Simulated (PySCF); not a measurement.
Gas-phase reaction: InF3 = InF + 2 F

Energies from PySCF, thermal terms from the rigid-rotor harmonic-oscillator model, ideal gas at 1 bar. † marks an energy on the PBE0/def2-TZVP geometry and frequencies. CCSD(T) freezes the core. Open shells (unrestricted): F (multiplicity 2, electronic degeneracy 6); the rest are closed-shell singlets. Spin-orbit splitting is ignored; it lowers the true energy and changes the entropy of F. In: scalar-relativistic def2 core potential, no spin-orbit coupling. CCSD(T) isn't extrapolated to the basis-set limit; its ΔH°(298 K) is 624.2 kJ in def2-SVP and 653.3 kJ in def2-TZVPP. The harmonic model lacks anharmonicity and excited electronic states, which grow with temperature; levels with a mode under 35 cm⁻¹ are left out.

ΔH° and ΔS° at 298 K: CCSD(T)/def2-TZVPP† 653 kJ, 247 J/K; HF/def2-TZVP† 414 kJ, 247 J/K; M06-2X/def2-TZVP† 680 kJ, 247 J/K; PBE/def2-TZVP† 693 kJ, 247 J/K.

With the heat capacities included, give log10 K (1 bar) at 500, 800, 1000, 1400, 1800 K from CCSD(T)/def2-TZVPP†, HF/def2-TZVP†, M06-2X/def2-TZVP†, PBE/def2-TZVP†.


| T (K) | CCSD(T)/def2-TZVPP† | HF/def2-TZVP† | M06-2X/def2-TZVP† | PBE/def2-TZVP† |
|---|---|---|---|---|
| 500 | -55.3 | -30.4 | -58.1 | -59.4 |
| 800 | -29.7 | -14.1 | -31.4 | -32.3 |
| 1000 | -21.2 | -8.7 | -22.6 | -23.2 |
| 1400 | -11.4 | -2.5 | -12.4 | -12.9 |
| 1800 | -6.0 | 0.9 | -6.8 | -7.2 |
